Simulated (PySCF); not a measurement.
Gas-phase reaction: 2 BH2 + F2 → 2 BH2F

Energies from PySCF, thermal terms from the rigid-rotor harmonic-oscillator model, ideal gas at 1 bar. † marks an energy on the PBE0/def2-TZVP geometry and frequencies; other levels use their own. CCSD(T) freezes the core. 6-31G* has spherical d functions here. Open shells (unrestricted): BH2 (multiplicity 2); the rest are closed-shell singlets. B3LYP is the form with VWN-RPA correlation. BH2F: computed as isolated molecules; such fragments, hydroxides, amides, oligomers or adducts are transient or little studied in the gas. CCSD(T) isn't extrapolated to the basis-set limit.

```
level                ΔH°(298 K), kJ
-------------------  --------------
B3LYP/6-31G*                  -1248
B3LYP/def2-TZVP†              -1245
CCSD(T)/def2-SVP†                 ?
CCSD(T)/def2-TZVPP†           -1253
HF/6-31G*                     -1199
M06-2X/def2-TZVP†                 ?
PBE/def2-SVP                      ?
PBE/def2-TZVP†                    ?
PBE0/def2-TZVP                -1243
ωB97M-V/def2-TZVP†            -1273
```

### Question
Fill in the missing entries.

### Answer

- CCSD(T)/def2-SVP†, ΔH°(298 K), kJ: -1258
- M06-2X/def2-TZVP†, ΔH°(298 K), kJ: -1280
- PBE/def2-SVP, ΔH°(298 K), kJ: -1243
- PBE/def2-TZVP†, ΔH°(298 K), kJ: -1220
